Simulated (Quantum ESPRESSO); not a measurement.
**Input and output of a self-consistent single point for Sn3Bi (I4/mmm, 4 atoms in the cell) (Quantum ESPRESSO)**

Method: PBEsol, SSSP 1.1.2 efficiency (PBE) pseudopotentials (plane waves; Quantum ESPRESSO).

Input as run:

```fortran
&control
  calculation = 'scf'
  outdir = './tmp/'
  pseudo_dir = './'
  verbosity = 'high'
  tprnfor = .true.
  tstress = .true.
/
&system
  ibrav = 0
  nat = 4
  ntyp = 2
  ecutwfc = 40
  ecutrho = 320
  occupations = 'smearing'
  smearing = 'cold'
  degauss = 0.0073499
  input_dft = 'pbesol'
/
&electrons
  conv_thr = 1.0e-11
/
ATOMIC_SPECIES
Sn   118.7100  Sn_pbe_v1.uspp.F.UPF
Bi   208.9804  Bi_pbe_v1.uspp.F.UPF
ATOMIC_POSITIONS angstrom
Sn    0.00000000    0.00000000    5.28308500
Sn    2.35125000    0.00000000    2.64154250
Sn    0.00000000    2.35125000    2.64154250
Bi    0.00000000    0.00000000    0.00000000
K_POINTS automatic
7 7 7  0 0 0
CELL_PARAMETERS angstrom
  -2.35125000     2.35125000     5.28308500
   2.35125000    -2.35125000     5.28308500
   2.35125000     2.35125000    -5.28308500
```

Log, with long lists cut:

```
     Message from routine setup:
     using ibrav=0 with symmetry is DISCOURAGED, use correct ibrav instead
     G-vector sticks info
     --------------------
     sticks:   dense  smooth     PW     G-vecs:    dense   smooth      PW
     Sum        3191    1597    479                76165    26913    4479

     bravais-lattice index     =            0
     lattice parameter (alat)  =      11.7965  a.u.
     unit-cell volume          =     788.3913 (a.u.)^3
     number of atoms/cell      =            4
     number of atomic types    =            2
     number of electrons       =        57.00
     number of Kohn-Sham states=           35
     kinetic-energy cutoff     =      40.0000  Ry
     charge density cutoff     =     320.0000  Ry
     scf convergence threshold =      1.0E-11
     mixing beta               =       0.7000
     number of iterations used =            8  plain     mixing
     Exchange-correlation= PBESOL
                           (   1   4  10   8   0   0   0)

     crystal axes: (cart. coord. in units of alat)
               a(1) = (  -0.376657   0.376657   0.846321 )
               a(2) = (   0.376657  -0.376657   0.846321 )
               a(3) = (   0.376657   0.376657  -0.846321 )

     reciprocal axes: (cart. coord. in units 2 pi/alat)
               b(1) = (  0.000000  1.327467  0.590793 )
               b(2) = (  1.327467  0.000000  0.590793 )
               b(3) = (  1.327467  1.327467  0.000000 )

     ./Sn_pbe_v1.uspp.F.UPF
     Pseudo is Ultrasoft + core correction, Zval = 14.0
     Using radial grid of  891 points,  6 beta functions with:
     Q(r) pseudized with  6 coefficients,  rinner =    1.200   1.200   1.200
                                                       1.200   1.200

     ./Bi_pbe_v1.uspp.F.UPF
     Pseudo is Ultrasoft + core correction, Zval = 15.0
     Using radial grid of  899 points,  6 beta functions with:
   [... lines left out ...]
         3        Sn     tau(   3) = (   0.0000000   0.3766571   0.4231604  )
         4        Bi     tau(   4) = (   0.0000000   0.0000000   0.0000000  )

   Crystallographic axes

     site n.     atom                  positions (cryst. coord.)
         1        Sn     tau(   1) = (  0.5000000  0.5000000  0.0000000  )
         2        Sn     tau(   2) = (  0.2500000  0.7500000  0.5000000  )
         3        Sn     tau(   3) = (  0.7500000  0.2500000  0.5000000  )
         4        Bi     tau(   4) = (  0.0000000  0.0000000  0.0000000  )

     number of k points=    40  Marzari-Vanderbilt smearing, width (Ry)=  0.0073
                       cart. coord. in units 2pi/alat
        k(    1) = (   0.0000000   0.0000000   0.0000000), wk =   0.0058309
        k(    2) = (   0.1896382   0.1896382   0.0000000), wk =   0.0233236
        k(    3) = (   0.3792763   0.3792763   0.0000000), wk =   0.0233236
   [... 37 lines left out ...]

     Dense  grid:    76165 G-vectors     FFT dimensions: (  72,  72,  72)

     Smooth grid:    26913 G-vectors     FFT dimensions: (  48,  48,  48)

     Initial potential from superposition of free atoms

     starting charge      52.9998, renormalised to      57.0000

     negative rho (up, down):  4.486E-02 0.000E+00
     Self-consistent Calculation

     iteration #  1     ecut=    40.00 Ry     beta= 0.70
     Davidson diagonalization with overlap

---- Real-time Memory Report at c_bands before calling an iterative solver
           299 MiB given to the printing process from OS
           135 MiB allocation reported by mallinfo(arena+hblkhd)
------------------
     ethr =  1.00E-02,  avg # of iterations =  2.9

     negative rho (up, down):  4.024E-02 0.000E+00

     total energy              =    -671.97873577 Ry
     estimated scf accuracy    <       3.89585986 Ry

     iteration #  2     ecut=    40.00 Ry     beta= 0.70
     Davidson diagonalization with overlap

---- Real-time Memory Report at c_bands before calling an iterative solver
           383 MiB given to the printing process from OS
           162 MiB allocation reported by mallinfo(arena+hblkhd)
------------------
     ethr =  6.83E-03,  avg # of iterations =  2.0

     negative rho (up, down):  4.201E-02 0.000E+00

     total energy              =    -673.22946354 Ry
   [... lines left out ...]
     estimated scf accuracy    <       0.00727299 Ry

   [... 6 blocks of this kind left out ...]

     iteration # 10     ecut=    40.00 Ry     beta= 0.70
     Davidson diagonalization with overlap

---- Real-time Memory Report at c_bands before calling an iterative solver
           389 MiB given to the printing process from OS
           169 MiB allocation reported by mallinfo(arena+hblkhd)
------------------
     ethr =  9.32E-12,  avg # of iterations =  2.5

     negative rho (up, down):  4.286E-02 0.000E+00

     total energy              =    -673.28230772 Ry
     estimated scf accuracy    <          1.1E-11 Ry

     iteration # 11     ecut=    40.00 Ry     beta= 0.70
     Davidson diagonalization with overlap

---- Real-time Memory Report at c_bands before calling an iterative solver
           389 MiB given to the printing process from OS
           169 MiB allocation reported by mallinfo(arena+hblkhd)
------------------
     ethr =  1.00E-13,  avg # of iterations =  4.7

     negative rho (up, down):  4.286E-02 0.000E+00
     End of self-consistent calculation

          k = 0.0000 0.0000 0.0000 (  3325 PWs)   bands (ev):

   -12.3210 -12.3096 -12.3064 -12.3036 -12.3036 -11.0003 -10.9476 -10.9261
   -10.9134 -10.9134 -10.9022 -10.9022 -10.8756 -10.8628 -10.8624 -10.8519
   -10.8240 -10.8240 -10.8129 -10.7488  -1.6130   2.6491   5.1780   6.1552
     6.2470   8.2619   8.2619   8.8943   8.8943  10.4767  10.7792  13.0846
    13.0846  17.0900  17.2432

     occupation numbers
     1.0000   1.0000   1.0000   1.0000   1.0000   1.0000   1.0000   1.0000
     1.0000   1.0000   1.0000   1.0000   1.0000   1.0000   1.0000   1.0000
     1.0000   1.0000   1.0000   1.0000   1.0000   1.0000   1.0000   1.0000
     1.0000   1.0000   1.0000   1.0000   1.0000   0.4654   0.0000   0.0000
     0.0000   0.0000   0.0000

          k = 0.1896 0.1896 0.0000 (  3357 PWs)   bands (ev):

   -12.3178 -12.3081 -12.3041 -12.3040 -12.3034 -10.9818 -10.9352 -10.9192
   -10.9191 -10.9065 -10.9007 -10.8995 -10.8714 -10.8688 -10.8611 -10.8583
   -10.8339 -10.8268 -10.8221 -10.7705  -1.3963   2.5631   4.8397   5.3303
     6.5522   7.4284   7.8512   9.5313  10.3322  10.8574  11.8688  11.9583
    13.3978  15.0482  15.9721

     occupation numbers
     1.0000   1.0000   1.0000   1.0000   1.0000   1.0000   1.0000   1.0000
     1.0000   1.0000   1.0000   1.0000   1.0000   1.0000   1.0000   1.0000
     1.0000   1.0000   1.0000   1.0000   1.0000   1.0000   1.0000   1.0000
     1.0000   1.0000   1.0000   1.0000   1.0801   0.0000   0.0000   0.0000
     0.0000   0.0000   0.0000

   [... 38 blocks of this kind left out ...]

     the Fermi energy is    10.4859 ev

!    total energy              =    -673.28230772 Ry
     estimated scf accuracy    <          3.0E-12 Ry
     smearing contrib. (-TS)   =       0.00017100 Ry
     internal energy E=F+TS    =    -673.28247872 Ry

     The total energy is F=E-TS. E is the sum of the following terms:
     one-electron contribution =    -209.34044943 Ry
     hartree contribution      =     144.66709421 Ry
     xc contribution           =    -205.45732600 Ry
     ewald contribution        =    -403.15179751 Ry

     convergence has been achieved in  11 iterations

     negative rho (up, down):  4.286E-02 0.000E+00

     Forces acting on atoms (cartesian axes, Ry/au):

     atom    1 type  1   force =     0.00000000    0.00000000    0.00000000
   [... zero for the other atoms too ...]

     Total force =     0.000000     Total SCF correction =     0.000000

     negative rho (up, down):  4.286E-02 0.000E+00
          total   stress  (Ry/bohr**3)                   (kbar)     P=      -27.88
  -0.00018037   0.00000000   0.00000000          -26.53        0.00        0.00
   0.00000000  -0.00018037  -0.00000000            0.00      -26.53       -0.00
   0.00000000   0.00000000  -0.00020775            0.00        0.00      -30.56

   JOB DONE.
```

The run converged in 11 iterations.

The starting cell comes from a database of computed structures (which also holds hypothetical and non-ambient phases and stackings), without a prior relaxation at this level.

Cost on one core of a shared machine: roughly 3 min.
